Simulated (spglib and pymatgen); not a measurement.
## PmNd$_{3}$ in I4/mmm

Space group I4/mmm (No. 139); a = b = 5.218 Å, c = 10.364 Å, α = β = γ = 90.00°

| atom | site | symmetry | x | y | z |
|---|---|---|---|---|---|
| Pm | 2a | 4/mmm | 0.0000 | 0.0000 | 0.0000 |
| Nd | 4d | -4m2 | 0.0000 | 0.5000 | 0.2500 |
| Nd | 2b | 4/mmm | 0.0000 | 0.0000 | 0.5000 |

Q: Describe the stacking of atomic layers parallel to (101) and the surface mesh of an ideal cut.

A: Surface mesh 5.218 Å × 6.361 Å, angle 114.2°, area 30.27 Å². The stacking repeats (up to a lateral shift) every 4.660 Å. Layers (atoms within 0.1 Å grouped), per mesh:

| layer | height (Å) | atoms | gap to next (Å) |
|---|---|---|---|
| 1 | 0.00 | Nd | 1.17 |
| 2 | 1.17 | Nd | 1.17 |
| 3 | 2.33 | Pm | 1.17 |
| 4 | 3.50 | Nd | 1.17 |

The structure is the DFT-relaxed one (GGA, GGA+U or r2SCAN) of Materials Project entry mp-1186244. By spglib and pymatgen, symprec 0.01 Å.
